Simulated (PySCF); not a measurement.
C3H7BO2, SMILES COB1CCO1.

Coordinates come from a B3LYP-D3(BJ)/def2-SVP optimisation. This is a generated structure with no PubChem entry under its InChIKey; it may be hypothetical. Other conformers were not sampled.

The numbers are results of PySCF with M06-2X/def2-TZVP, not measurements.

The molecule is in vacuum.

Computed frontier levels, gap, dipole moment and polarisability:
```json
{
 "highest_occupied_level": "-9.70 eV",
 "lowest_empty_level": "1.42 eV",
 "orbital_gap": "11.11 eV",
 "dipole_moment": "2.80 D",
 "quadrupole, principal values (traceless, Buckingham form, about the centre of nuclear charge)": "-7.14, 0.73, 6.41 D·Å",
 "mean_static_polarisability": "53.7 bohr³ (7.95 Å³)",
 "polarisability_principal_values": "44.5, 49.8, 66.7 bohr³"
}
```
